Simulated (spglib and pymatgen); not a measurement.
Simulated powder pattern, Cu Kα, λ = 1.54184 Å (kinematic, ideal powder, no thermal factors, no anomalous dispersion; the 14 strongest lines at most, above 1 %, up to 2θ = 90°):

| 2θ (°) | I/Imax (%) |
|---|---|
| 29.78 | 50 |
| 31.77 | 23 |
| 32.22 | 41 |
| 32.41 | 32 |
| 33.03 | 100 |
| 34.26 | 30 |
| 38.66 | 24 |
| 38.75 | 53 |
| 40.79 | 20 |
| 50.88 | 14 |
| 51.25 | 22 |
| 55.90 | 16 |
| 57.52 | 14 |
| 61.90 | 15 |

### Question
Which structure gives this pattern?
A. Pr6Fe13Sn, I4/mcm (No. 140), a = b = 8.0756 Å, c = 23.7423 Å, α = β = γ = 90.00°
B. Pr5(Sn5Rh2)2, P4/mbm (No. 127), a = b = 14.1651 Å, c = 4.6475 Å, α = β = γ = 90.00°
C. Nd2Sn4Rh, Amm2 (No. 38), a = 4.5997 Å, b = 4.5976 Å, c = 17.4514 Å, α = β = γ = 90.00°
D. Pr(MnSn)6, Immm (No. 71), a = 5.5138 Å, b = 9.1605 Å, c = 28.5851 Å, α = β = γ = 90.00°

### Answer
B, Pr5(Sn5Rh2)2, P4/mbm (No. 127), a = b = 14.1651 Å, c = 4.6475 Å, α = β = γ = 90.00°

Other candidates: Pr6Fe13Sn, DFT-relaxed, Materials Project mp-1197173; Nd2Sn4Rh, DFT-relaxed, Materials Project mp-1220309; Pr(MnSn)6, DFT-relaxed, Materials Project mp-1196809.

Coordinates from mp-1200738 of the Materials Project (computed, not measured). By spglib and pymatgen, symprec 0.01 Å.
